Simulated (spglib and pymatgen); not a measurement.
An unreduced description of a crystal follows.

```
LaGa3Pd
1.0
   -0.52755     5.71361    -2.14430
    1.07504     8.53874     0.67537
    3.73699    -4.81922    -0.57594
Ga La Pd
3 1 1
Direct
  0.07645   0.62331   0.89721
  0.83951   0.99178   0.76568
  0.31339   0.75484   0.52874
  0.07645   0.37331   0.14721
  0.07645   0.12331   0.39721
```

Task: Find the space group, the conventional cell and the occupied Wyckoff positions.

Result: Tetragonal, point group -42m, Pearson symbol tI10; the primitive cell holds 5 atoms. Sites, in one of the equivalent choices of origin:

Space group I-4m2 (No. 119); a = b = 4.3012 Å, c = 10.6342 Å, α = β = γ = 90.00°

```
atom  site  symmetry       x       y       z
----  ----  --------  ------  ------  ------
La      2a      -4m2  0.0000  0.0000  0.0000
Ga      4e      2mm.  0.0000  0.0000  0.3815
Ga      2c      -4m2  0.0000  0.5000  0.2500
Pd      2d      -4m2  0.5000  0.0000  0.2500
```

Structure: Materials Project mp-1222842, relaxed with DFT. Worked out with spglib and pymatgen to 0.01 Å.
